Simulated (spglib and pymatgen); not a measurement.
Ba2SrWO6 structure problem

```yaml
crystal:
  lattice:
    - [3.10886, 1.79490, 4.96825]
    - [-3.10886, 1.79490, 4.96825]
    - [0.00000, -3.58981, 4.96825]
  atoms:
    - { symbol: Ba, position: [0.74682, 0.74682, 0.74682] }
    - { symbol: Ba, position: [0.25318, 0.25318, 0.25318] }
    - { symbol: Sr, position: [0.00000, 0.00000, 0.00000] }
    - { symbol: W, position: [0.50000, 0.50000, 0.50000] }
    - { symbol: O, position: [0.78226, 0.28590, 0.66072] }
    - { symbol: O, position: [0.21774, 0.71410, 0.33928] }
    - { symbol: O, position: [0.66072, 0.78226, 0.28590] }
    - { symbol: O, position: [0.33928, 0.21774, 0.71410] }
    - { symbol: O, position: [0.28590, 0.66072, 0.78226] }
    - { symbol: O, position: [0.71410, 0.33928, 0.21774] }
```

Question: Give it as an XYZ file.

Answer: 
```xyz
10
Lattice="3.1089 1.7949 4.9683 -3.1089 1.7949 4.9683 0.0000 -3.5898 4.9683" Properties=species:S:1:pos:R:3 pbc="T T T"
Ba     0.0000     0.0000    11.1312
Ba     0.0000     0.0000     3.7735
Sr     3.1089     1.7949     4.9683
W      0.0000     0.0000     7.4524
O      1.5431    -0.4546     8.5895
O     -1.5431     0.4546     6.3152
O     -0.3779     1.5637     8.5895
O      0.3779    -1.5637     6.3152
O     -1.1653    -1.1091     8.5895
O      1.1653     1.1091     6.3152
```

Structure: Materials Project mp-19078, relaxed with DFT. Analysis: spglib and pymatgen, 0.01 Å.
